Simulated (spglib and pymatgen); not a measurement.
## Cs2PdI6: a form to analyse

Space group Fm-3m (No. 225); a = b = c = 11.549 Å, α = β = γ = 90.00°

```json
[
 {"atom": "Cs", "site": "8c", "symmetry": "-43m", "x": "0.2500", "y": "0.2500", "z": "0.2500"},
 {"atom": "Pd", "site": "4a", "symmetry": "m-3m", "x": "0.0000", "y": "0.0000", "z": "0.0000"},
 {"atom": "I", "site": "24e", "symmetry": "4m.m", "x": "0.0000", "y": "0.0000", "z": "0.2349"}
]
```

With the formal charges Cs +1, Pd +4, I -1, give the electrostatic site potentials and the Ewald energy per formula unit.

Ewald energy -84.87 eV per Cs2PdI6 (-8189 kJ/mol). Potentials: Cs (8c) -6.70 V, Pd (4a) -25.67 V, I (24e) 8.94 V (zero of potential: the cell average). This is the point-charge term alone, without repulsion, polarisation or covalency.

Coordinates from mp-569066 of the Materials Project (computed, not measured). By spglib and pymatgen, symprec 0.01 Å.
